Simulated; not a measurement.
Output of an unnamed-code run (abridged):

```
WARN dft: RAYON_NUM_THREADS=1 ignored (pool sized by the plan → 1); use --threads N
Pseudopotentials: kind: paw
Pseudopotential: Mg, paw, valence charge 10
Pseudopotential: V, paw, valence charge 13
Pseudopotential: Si, paw, valence charge 4
Crystal: 8 atoms, lattice volume = 169.045 Å³
Basis set: ecut = 840 eV, 9307 PW (Γ), exchange–correlation on 96×120×120 points (8 copies of the dense FFT grid, shifted against one another)
Bands: 48, of which v1, the nominal top of the filled ones, is band 39 counted from 1 (38 counted from 0)
Symmetry: 4 space group operations
Space group: Amm2 (ITA 38), of the structure as read, at distance tolerance 5.5e-5 Å
Magnetic group: BNS 38.187 (UNI 285), of the structure as read, at distance tolerance 5.5e-5 Å
k-points: 21 of 80 (time reversal used)
PAW frozen core: Mg, regenerated for the run's functional, and the local potential with it
PAW frozen core: V, regenerated for the run's functional, and the local potential with it
PAW frozen core: Si, regenerated for the run's functional, and the local potential with it
Initial density: superposition of atomic densities (chi_scale 0.1, normalization cell, long waves kept (reshape's long-wave potential 0.01 eV rms))
Starting moments: Σ|m| = 2 μB on 1 of 8 sites
Initial wavefunctions: pseudopotential atomic-orbital guess
Eigensolver: davidson
Functional: x = pbesol(κ = 0.804, μ = 0.12345679012345678), c = pbesol(β = 0.046)
SCF iter   1: F=—  HF=-14978.081388 eV  |F-HF|=—  |Δ(HF+E_count)|=         —  Δρ=3.41e-2 (↑3.41e-2 ↓8.87e-3)  dr2=6.55e0  dr2_m=4.38e-1  M=2.857 μB ∫|m|=3.147 μB  β_m=0.30  ethr=3.10e-3  ⟨swp⟩=8.7  Hψ=8355  notcnv=0  defer=1
Mixer restart at iter 1: flushing history
all-band conjugate gradients solve this SCF's bands
preconditioner: auto → Kerker (q_TF=auto, 2.393 Å⁻¹)
spin=Collinear: Kerker preconditioning applied to the charge; magnetization (m = ρ↑ − ρ↓) channel mixes plain (no charge-response kernel on spin).
SCF iter   2: F=—  HF=-14978.072961 eV  |F-HF|=—  |Δ(HF+E_count)|=   8.43e-3  Δρ=1.55e-2 (↑1.55e-2 ↓8.05e-3)  dr2=2.19e0  dr2_m=1.01e-1  M=2.813 μB ∫|m|=3.103 μB  β_m=0.43  ethr=3.10e-3  ⟨swp⟩=2.6  Hψ=2902  notcnv=0  defer=3
SCF iter   3: F=—  HF=-14977.813181 eV  |F-HF|=—  |Δ(HF+E_count)|=   2.60e-1  Δρ=6.68e-3 (↑6.68e-3 ↓5.81e-3)  dr2=4.30e-1  dr2_m=1.69e-2  M=2.900 μB ∫|m|=3.220 μB  β_m=0.65  ethr=2.85e-3  ⟨swp⟩=2.3  Hψ=2583  notcnv=0  defer=4
SCF iter   4: F=—  HF=-14977.749782 eV  |F-HF|=—  |Δ(HF+E_count)|=   6.34e-2  Δρ=2.21e-3 (↑2.21e-3 ↓1.20e-3)  dr2=1.04e-2  dr2_m=1.39e-3  M=3.049 μB ∫|m|=3.406 μB  β_m=0.82  ethr=5.58e-4  ⟨swp⟩=2.5  Hψ=4070  notcnv=0  defer=4
SCF iter   5: F=—  HF=-14977.746057 eV  |F-HF|=—  |Δ(HF+E_count)|=   3.73e-3  Δρ=6.48e-4 (↑6.48e-4 ↓3.21e-4)  dr2=2.24e-3  dr2_m=7.50e-5  M=3.040 μB ∫|m|=3.397 μB  β_m=0.91  ethr=1.35e-5  ⟨swp⟩=2.1  Hψ=3657  notcnv=0  defer=2
SCF iter   6: F=—  HF=-14977.745664 eV  |F-HF|=—  |Δ(HF+E_count)|=   3.93e-4  Δρ=4.61e-4 (↑4.61e-4 ↓9.26e-5)  dr2=6.03e-4  dr2_m=8.35e-5  M=3.055 μB ∫|m|=3.410 μB  β_m=0.88  ethr=2.92e-6  ⟨swp⟩=2.6  Hψ=3284  notcnv=0  defer=2
SCF iter   7: F=—  HF=-14977.745682 eV  |F-HF|=—  |Δ(HF+E_count)|=   1.81e-5  Δρ=1.48e-4 (↑1.48e-4 ↓3.57e-5)  dr2=7.14e-5  dr2_m=6.05e-6  M=3.054 μB ∫|m|=3.409 μB  β_m=0.94  ethr=7.83e-7  ⟨swp⟩=2.0  Hψ=2205  notcnv=0  defer=2
SCF iter   8: F=—  HF=-14977.745677 eV  |F-HF|=—  |Δ(HF+E_count)|=   4.88e-6  Δρ=9.95e-5 (↑9.95e-5 ↓1.66e-5)  dr2=2.71e-5  dr2_m=4.78e-6  M=3.052 μB ∫|m|=3.406 μB  β_m=0.84  ethr=9.27e-8  ⟨swp⟩=2.0  Hψ=2649  notcnv=0  defer=2
SCF iter   9: F=—  HF=-14977.745677 eV  |F-HF|=—  |Δ(HF+E_count)|=   3.67e-7  Δρ=5.97e-5 (↑5.97e-5 ↓6.30e-6)  dr2=1.04e-5  dr2_m=1.53e-6  M=3.052 μB ∫|m|=3.407 μB  β_m=0.92  ethr=3.52e-8  ⟨swp⟩=1.2  Hψ=2027  notcnv=0  defer=2
SCF iter  10: F=—  HF=-14977.745677 eV  |F-HF|=—  |Δ(HF+E_count)|=   4.65e-7  Δρ=1.13e-5 (↑1.13e-5 ↓1.26e-6)  dr2=4.01e-7  dr2_m=5.20e-8  M=3.052 μB ∫|m|=3.407 μB  β_m=0.91  ethr=1.35e-8  ⟨swp⟩=2.0  Hψ=2174  notcnv=0  defer=2
SCF iter  11: F=—  HF=-14977.745676 eV  |F-HF|=—  |Δ(HF+E_count)|=   1.86e-8  Δρ=1.26e-6 (↑1.26e-6 ↓2.05e-7)  dr2=5.03e-9  dr2_m=5.50e-10  M=3.052 μB ∫|m|=3.407 μB  β_m=0.96  ethr=5.21e-10  ⟨swp⟩=2.0  Hψ=2294  notcnv=0  defer=2
SCF iter  12: F=-14977.745676 eV  HF=-14977.745676 eV  |F-HF|=9.82e-11  |Δ(HF+E_count)|=  3.86e-10  Δρ=1.76e-7 (↑1.76e-7 ↓7.34e-8)  dr2=1.29e-10  dr2_m=1.22e-11  M=3.052 μB ∫|m|=3.407 μB  ethr=6.54e-12  ⟨swp⟩=2.7  Hψ=5126  notcnv=0
SCF 1 converged in 12 iterations: F = -14977.745676 eV  dr2 = 1.29e-10
SCF converged after 12 iterations
Magnetization: 3.0522 μB (40.0261 up, 36.9739 down)
Absolute magnetization: 3.4075 μB (∫|ρ↑−ρ↓|, with the PAW one-centre terms)
Spin contamination: 0.2612 ħ² per cell (⟨S²⟩ above its minimum at these occupations)
Per-site moments (μB) at R_I (Å): [(-0.013601870408386708, 1.2422792844000001), (-0.013601870408386924, 1.2422792844000001), (0.030460460749922164, 1.2297229560000003), (0.030460460749922036, 1.2297229560000003), (0.022684912216772272, [...]
Free energy (F): -14977.745676 eV
Harris-Foulkes:  -14977.745676 eV  (|F-HF|=9.82e-11)
Internal energy: -14977.577416 eV  (E = F + TS)
E sigma→0 (E₀):  -14977.661546 eV
Entropy (-TS):   -0.168260 eV (-21.033 meV/atom)
Fermi energy:    6.631856 eV
--- Per-component energies (eV) ---
  E_band       = -2334.416484
  E_kinetic    = 1786.522243
  E_local      = -11255.614101  (includes V_loc(G=0)·N_el)
  E_nonlocal   = -266.734833
  E_hartree    = 4150.696843
  E_xc         = -576.131975
  E_vxc        = -709.839853  (∫ρ·V_xc dr)
  E_paw        = -3103.197434  (= ΣΔE_a)
  E_vpaw       = -190.143029  (= ΣTr[D̂ρ^β])
  E_aug_tail   = -0.000995  (compensation charges beyond the density's cutoff)
  E_ewald      = -5713.651521
  E_core_change = 0.534358  (= ΣΔE_core)
  E_smearing   = -0.168260  (= −TS)
  E_closure    = -0.000000  (closes the sum)
  Σ components = -14977.745676   (vs F -14977.745676, Δ=0.00e0)
--- Forces (eV/Å), atoms counted from 1 ---
  atom   1  Mg     0.00000000    -0.01308618     0.02456076
  atom   2  Mg     0.00000000     0.01308618     0.02456076
  atom   3  Mg     0.00000000     0.00747663     0.01745050
  atom   4  Mg     0.00000000    -0.00747663     0.01745050
  atom   5  Mg     0.00000000    -0.00000000    -0.05125661
  atom   6  Mg     0.00000000    -0.00000000    -0.08562858
  atom   7  V      0.00000000     0.00000000     0.03453087
  atom   8  Si     0.00000000    -0.00000000     0.01833192
  max |Σ_I F_I| component: 1.25e-7 eV/Å
--- Stress (GPa, compression-positive) ---
       -3.722402      -0.000000      -0.000000
       -0.000000      -3.575571      -0.000000
       -0.000000      -0.000000      -3.884749
  P = ⅓ Tr σ = -3.7276 GPa (-37.276 kbar)
  The stress holds the Pulay correction. Without it, at fixed plane waves, as pw.x and ABINIT print it: P = -3.7317 GPa
--- Band table (eV; the first three rows and the last of 42) ---
  k-point 0 ↑: bands = ["-69.1036", "-68.9021", "-68.8998", "-68.8588", "-68.8566", "-68.6492", "-57.9483", "-36.0535", "-36.0527", "-36.0520", "-35.8696", "-35.8537", "-35.8517", "-35.8461", "-35.8429", "-35.8332", "-35.8293", "-35.8156", [...]
  k-point 1 ↑: bands = ["-69.1036", "-68.9017", "-68.9002", "-68.8584", "-68.8569", "-68.6492", "-57.9483", "-36.0535", "-36.0524", "-36.0518", "-35.8660", "-35.8547", "-35.8505", "-35.8457", "-35.8433", "-35.8371", "-35.8257", "-35.8153", [...]
  k-point 2 ↑: bands = ["-69.1036", "-68.9011", "-68.9008", "-68.8577", "-68.8576", "-68.6492", "-57.9483", "-36.0535", "-36.0521", "-36.0515", "-35.8598", "-35.8578", "-35.8467", "-35.8447", "-35.8443", "-35.8441", "-35.8178", "-35.8173", [...]
  k-point 20 ↓: bands = ["-69.0975", "-68.8972", "-68.8950", "-68.8639", "-68.8617", "-68.6466", "-55.6085", "-36.0476", "-36.0463", "-36.0430", "-35.8658", "-35.8521", "-35.8479", "-35.8380", "-35.8335", "-35.8335", "-35.8272", "-35.8239", [...]
```

The structure:

```
CELL_PARAMETERS angstrom
      5.07733     0.00000     0.00000
      0.00000     3.01980     5.51264
      0.00000    -3.01980     5.51264
ATOMIC_POSITIONS crystal
  Mg 0.50000 0.66745 0.16881
  Mg 0.50000 0.16881 0.66745
  Mg 0.00000 0.83800 0.33160
  Mg 0.00000 0.33160 0.83800
  Mg 0.00000 0.32756 0.32756
  Mg 0.00000 0.82961 0.82961
  V  0.50000 0.16906 0.16906
  Si 0.50000 0.66792 0.66792
```
Moments meant for the start (each program seeds them in its own way; μB, in the order of the atoms Mg Mg Mg Mg Mg Mg V Si): 0.0 0.0 0.0 0.0 0.0 0.0 2.0 0.0.

### Question
Reconstruct the input of this run.

### Answer
Other spellings and defaults could give the same log, and not every line can be read from it. The input that was run (DFT, PBEsol, plane waves, harder PAW files (source: dft) made with PBE):

Input for the unnamed code:
```yaml
# Mg6VSi
crystal:
  lattice:
    - [5.077327, 0.000000, 0.000000]
    - [0.000000, 3.019800, 5.512637]
    - [0.000000, -3.019800, 5.512637]
  atoms:
    - { symbol: Mg, position: [0.500000, 0.667450, 0.168810] }
    - { symbol: Mg, position: [0.500000, 0.168810, 0.667450] }
    - { symbol: Mg, position: [0.000000, 0.838000, 0.331600] }
    - { symbol: Mg, position: [0.000000, 0.331600, 0.838000] }
    - { symbol: Mg, position: [0.000000, 0.327560, 0.327560] }
    - { symbol: Mg, position: [0.000000, 0.829610, 0.829610] }
    - { symbol: V, position: [0.500000, 0.169060, 0.169060], spin: 2.0 }
    - { symbol: Si, position: [0.500000, 0.667920, 0.667920] }
basis:
  ecutwfc: 840.0
kpoints:
  mp_grid: { grid: [5, 4, 4] }
hamiltonian:
  xc: pbesol
  pseudopotentials: { kind: paw, source: dft }
magnetization:
  spin_polarized: true
scf:
  occupations: { method: fermi_dirac, width: 0.1 }
output:
  forces: true
  eigenvalues: true
  stress: true
```

The starting cell comes from a database of computed structures (which also holds hypothetical and non-ambient phases and stackings), without a prior relaxation at this level. Its lattice was rescaled by a random factor within 2.5 % of one. With one magnetic atom in the cell only a parallel order is possible. With a pressure of about -4 GPa the cell is away from its equilibrium volume at this level. The unnamed code's pressure includes its estimate of the finite-basis (Pulay) stress.

The unnamed code is a quantum-chemistry and plane-wave program.
